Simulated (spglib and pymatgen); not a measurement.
PrTiGe in P4/nmm

Space group P4/nmm, origin choice 1 (No. 129); a = 4.1337 Å, b = 4.1337 Å, c = 8.1034 Å, α = 90.00°, β = 90.00°, γ = 90.00°

```tsv
atom	site	symmetry	x	y	z
Pr	2c	4mm	0.0000	0.5000	0.3489
Ti	2a	-4m2	0.0000	0.0000	0.0000
Ge	2c	4mm	0.5000	0.0000	0.2219
```

In the conventional cell, repeated periodically, the Pr atom at (0.0000, 0.5000, 0.3489) of the first cell is removed; no atom relaxes.

Q: What space group results, and how do the sites split?

A: Tetragonal, point group 4mm (order 8, from 16), Pearson symbol tP5. Geometry alone; nothing is said of energy. Sites in one of the equivalent settings:

Space group P4mm (No. 99); a = b = 4.134 Å, c = 8.103 Å, α = β = γ = 90.00°

| atom | site | symmetry | x | y | z |
|---|---|---|---|---|---|
| Pr | 1b | 4mm | 0.5000 | 0.5000 | 0.6511 |
| Ti | 2c | 2mm. | 0.0000 | 0.5000 | 0.0000 |
| Ge | 1b | 4mm | 0.5000 | 0.5000 | 0.2219 |
| Ge | 1a | 4mm | 0.0000 | 0.0000 | 0.7781 |

The structure is the DFT-relaxed one (GGA, GGA+U or r2SCAN) of Materials Project entry mp-21463. (spglib and pymatgen; tolerance 0.01 Å.)
